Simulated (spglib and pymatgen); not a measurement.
Ba2YMoO6: a form to analyse

```yaml
crystal:
  lattice:
    - [0.00000, 4.25626, 4.25626]
    - [4.25626, 0.00000, 4.25626]
    - [4.25626, 4.25626, 0.00000]
  atoms:
    - { symbol: Ba, position: [0.25000, 0.25000, 0.25000] }
    - { symbol: Ba, position: [0.75000, 0.75000, 0.75000] }
    - { symbol: Y, position: [0.50000, 0.50000, 0.50000] }
    - { symbol: Mo, position: [0.00000, 0.00000, 0.00000] }
    - { symbol: O, position: [0.76436, 0.23564, 0.23564] }
    - { symbol: O, position: [0.23564, 0.76436, 0.76436] }
    - { symbol: O, position: [0.23564, 0.76436, 0.23564] }
    - { symbol: O, position: [0.76436, 0.23564, 0.76436] }
    - { symbol: O, position: [0.23564, 0.23564, 0.76436] }
    - { symbol: O, position: [0.76436, 0.76436, 0.23564] }
```

Compute the reciprocal basis b1, b2, b3 (a_i·b_j = 2π δ_ij).

rows in 1/Å:
```
-0.7381   0.7381   0.7381
 0.7381  -0.7381   0.7381
 0.7381   0.7381  -0.7381
```

Zone volume 1.609 Å⁻³.

Reduce the Γ-centred 5×5×5 Monkhorst–Pack mesh by symmetry and time reversal: how many points are left?

10 of 125.

The structure is the DFT-relaxed one (GGA, GGA+U or r2SCAN) of Materials Project entry mp-1205669. (spglib and pymatgen; tolerance 0.01 Å.)
